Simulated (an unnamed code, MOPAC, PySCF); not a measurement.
Two conformers of C3H8O2 (SMILES COCCO), B3LYP-D3(BJ)/def2-TZVP minima.
Conformer 1 (charge 0, multiplicity 1):
| atom | x (Å) | y (Å) | z (Å) |
|---|---|---|---|
| C | 1.9261 | 0.4464 | 0.1350 |
| O | 0.5315 | 0.6318 | 0.2436 |
| C | -0.1951 | -0.5845 | 0.2869 |
| C | -1.6660 | -0.2330 | 0.2680 |
| O | -2.0256 | 0.4579 | -0.9170 |
| H | 2.3844 | 1.4334 | 0.0995 |
| H | 2.3236 | -0.1020 | 0.9982 |
| H | 2.1854 | -0.1042 | -0.7778 |
| H | 0.0556 | -1.2029 | -0.5856 |
| H | 0.0529 | -1.1500 | 1.1964 |
| H | -1.9061 | 0.3628 | 1.1576 |
| H | -2.2630 | -1.1457 | 0.2974 |
| H | -1.4035 | 1.1899 | -1.0106 |
Conformer 2 (charge 0, multiplicity 1):
```json
[
 {"atom": "C", "x (Å)": "-1.8002", "y (Å)": "0.4685", "z (Å)": "-0.5061"},
 {"atom": "O", "x (Å)": "-0.5649", "y (Å)": "0.4463", "z (Å)": "-1.1919"},
 {"atom": "C", "x (Å)": "0.4390", "y (Å)": "-0.3286", "z (Å)": "-0.5649"},
 {"atom": "C", "x (Å)": "1.1354", "y (Å)": "0.4112", "z (Å)": "0.5746"},
 {"atom": "O", "x (Å)": "2.1915", "y (Å)": "-0.3649", "z (Å)": "1.1282"},
 {"atom": "H", "x (Å)": "-2.5003", "y (Å)": "1.0242", "z (Å)": "-1.1280"},
 {"atom": "H", "x (Å)": "-2.1867", "y (Å)": "-0.5477", "z (Å)": "-0.3556"},
 {"atom": "H", "x (Å)": "-1.7299", "y (Å)": "0.9634", "z (Å)": "0.4688"},
 {"atom": "H", "x (Å)": "1.1757", "y (Å)": "-0.5712", "z (Å)": "-1.3320"},
 {"atom": "H", "x (Å)": "0.0163", "y (Å)": "-1.2748", "z (Å)": "-0.1933"},
 {"atom": "H", "x (Å)": "0.4153", "y (Å)": "0.7038", "z (Å)": "1.3471"},
 {"atom": "H", "x (Å)": "1.5945", "y (Å)": "1.3205", "z (Å)": "0.1869"},
 {"atom": "H", "x (Å)": "1.8143", "y (Å)": "-1.1355", "z (Å)": "1.5663"}
]
```

No zero-point or thermal terms.

The state that PM3 reach isn't checked.

Codes used: unnamed code (Gaussian orbitals); MOPAC for PM3 (differences of heats of formation); PySCF for the dispersion terms.

Question: What electronic energy of conformer 2 less that of conformer 1 does PM3 give?

Answer: 2 meV

Question: Estimate the electronic energy of conformer 2 less that of conformer 1 that PBE-D4/def2-TZVPP returns for this input.

Answer: 180 meV

Question: What electronic energy of conformer 2 less that of conformer 1 does BHLYP-D4/def2-TZVPP give?

Answer: 185 meV

The unnamed code is a first-principles code.
